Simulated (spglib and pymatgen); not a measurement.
Space group P2₁/m (No. 11); a = 8.8072 Å, b = 4.2876 Å, c = 12.2613 Å, α = γ = 90.00°, β = 93.86°

```
atom  site  symmetry       x       y       z
----  ----  --------  ------  ------  ------
Y       2e         m  0.8585  0.2500  0.1296
Y       2e         m  0.0982  0.7500  0.3171
Y       2e         m  0.2491  0.2500  0.0995
Ir      2e         m  0.0485  0.7500  0.0938
I       2e         m  0.5715  0.7500  0.1334
I       2e         m  0.3524  0.2500  0.3623
I       2e         m  0.1432  0.7500  0.6060
```

What layers does a cut along (110) meet, and what is the surface unit cell?

Surface mesh 9.795 Å × 12.261 Å, angle 93.5°, area 119.88 Å². The stacking repeats (up to a lateral shift) every 3.853 Å. Layers (atoms within 0.1 Å grouped), per mesh:

```
layer  height (Å)  atoms  gap to next (Å)
-----  ----------  -----  ---------------
1            0.00    I Y             0.17
2            0.17      Y             0.19
3            0.37     Ir             0.46
4            0.83      I             0.29
5            1.12      I             0.39
6            1.52     Y2             0.39
7            1.91      I             0.29
8            2.20      I             0.46
9            2.67     Ir             0.19
10           2.86      Y             0.17
11           3.03    Y I             0.83
```

The structure is the DFT-relaxed one (GGA, GGA+U or r2SCAN) of Materials Project entry mp-28748. By spglib and pymatgen, symprec 0.01 Å.
